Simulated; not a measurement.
A set of related cells and their volume per atom.

Cell A: WB2 (P6/mmm), 3 atoms in the cell; this is a cell whose start was taken from, or built on, an entry of a structure database, and that this text hasn't matched to a measured one; spin state with PBE: run without spin, k-point mesh 18×18×10 on the run's own vectors.
```
CELL_PARAMETERS angstrom
      3.01916     0.00000     0.00000
     -1.50958     2.61467     0.00000
      0.00000     0.00000     3.36832
ATOMIC_POSITIONS crystal
  B  0.33333 0.66667 0.50000
  B  0.66667 0.33333 0.50000
  W  0.00000 0.00000 0.00000
```

Cell B: WB2 (P6₃/mmc), 12 atoms in the cell; this is a cell whose start was taken from, or built on, an entry of a structure database, and that this text hasn't matched to a measured one; spin state with PBE: run without spin, k-point mesh 18×18×4 on the run's own vectors.
```
CELL_PARAMETERS angstrom
      3.01792     0.00000     0.00000
     -1.50896     2.61359     0.00000
      0.00000     0.00000    14.05306
ATOMIC_POSITIONS crystal
  B  0.33333 0.66667 0.52298
  B  0.66667 0.33333 0.47702
  B  0.66667 0.33333 0.02298
  B  0.33333 0.66667 0.97702
  B  0.00000 0.00000 0.25000
  B  0.00000 0.00000 0.75000
  B  0.66667 0.33333 0.25000
  B  0.33333 0.66667 0.75000
  W  0.33333 0.66667 0.13516
  W  0.66667 0.33333 0.86484
  W  0.66667 0.33333 0.63516
  W  0.33333 0.66667 0.36484
```

Cell C: WB2 (P6₃/mmc), 6 atoms in the cell; this is a structure built by hand that this text hasn't matched to a measured one; spin state with PBE: run without spin, k-point mesh 18×18×6 on the run's own vectors.
```
WB2
1.0
    2.93132     0.00000     0.00000
   -1.46566     2.53859     0.00000
    0.00000     0.00000     7.75319
W B
2 4
Direct
  0.66667   0.33333   0.75000
  0.33333   0.66667   0.25000
  0.66667   0.33333   0.45945
  0.33333   0.66667   0.54055
  0.33333   0.66667   0.95945
  0.66667   0.33333   0.04055
```

Plane-wave PAW calculations with the program, its PAW set soft_1. Each column's cells are at rest at that level. No structure search was made; lower ones may exist. The meshes named are those of the closing points.

Values (Å³):

```
cell   PBE  r2SCAN (own geometry)
----  ----  ---------------------
A     8.86                   8.75
B     9.24                   9.14
C     9.62                   9.53
```

With PBE the value is lowest for A and highest for C. With r2SCAN (own geometry) the value is lowest for A and highest for C.
